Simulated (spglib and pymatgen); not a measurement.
YbRe2 in P6₃/mmc

Space group P6₃/mmc (No. 194); a = b = 5.4267 Å, c = 8.6371 Å, α = β = 90.00°, γ = 120.00°

```json
[
 {"atom": "Yb", "site": "4f", "symmetry": "3m.", "x": "0.3333", "y": "0.6667", "z": "0.0623"},
 {"atom": "Re", "site": "2a", "symmetry": "-3m.", "x": "0.0000", "y": "0.0000", "z": "0.0000"},
 {"atom": "Re", "site": "6h", "symmetry": "mm2", "x": "0.3461", "y": "0.1730", "z": "0.2500"}
]
```

### Question
How many optical modes are there at Γ, of which symmetry, and which show in IR and Raman spectra?

### Answer
Point group 6/mmm, 12 atoms in the primitive cell, 36 modes. Γ = 2A1g + A2g + 2B1g + 2E1g + 3E2g + 3A2u + B1u + 3B2u + 4E1u + 3E2u. Acoustic: A2u + E1u. IR active: 2A2u + 3E1u. Raman active: 2A1g + 2E1g + 3E2g. Silent: A2g + 2B1g + B1u + 3B2u + 3E2u. (Labels as in phonopy's character tables, standard setting.)

The structure is the DFT-relaxed one (GGA, GGA+U or r2SCAN) of Materials Project entry mp-1102695. Worked out with spglib and pymatgen to 0.01 Å.
